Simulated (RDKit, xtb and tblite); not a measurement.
Torsional profile of SMILES COC(=O)CCc1cccs1 (C8H10O2S). Scanned: dihedral C1–O2–C3–O4 and dihedral O2–C3–C5–C6; all other coordinates were relaxed at GFN2-xTB. Points at φ and −φ are mirror images. Heavy atoms are numbered in the order of the SMILES COC(=O)CCc1cccs1, hydrogens after them in the order of the atoms that carry them; the mirror image has the same energies with the sign of each dihedral reversed.

Computed with: GFN2-xTB (xtb and tblite); MMFF94 // GFN2-xTB (RDKit); UFF // GFN2-xTB (RDKit).

Energies in kJ/mol at chosen points (x: dihedral C1–O2–C3–O4 (°); y: dihedral O2–C3–C5–C6 (°)), relative to x = 180, y = -120:

```json
[
 {"method": "GFN2-xTB", "(-30, -90)": "-19.1", "(180, 90)": "4.8", "(30, 120)": "-18.3", "(120, 60)": "41.1", "(120, 120)": "22.7", "(60, 180)": "11.4", "(150, -150)": "7.7"},
 {"method": "MMFF94", "(-30, -90)": "-16.3", "(180, 90)": "21.6", "(30, 120)": "-25.6", "(120, 60)": "47.1", "(120, 120)": "12.8", "(60, 180)": "-1.3", "(150, -150)": "-2.5"},
 {"method": "UFF", "(-30, -90)": "26.5", "(180, 90)": "11.0", "(30, 120)": "25.9", "(120, 60)": "33.0", "(120, 120)": "11.2", "(60, 180)": "35.9", "(150, -150)": "10.7"}
]
```
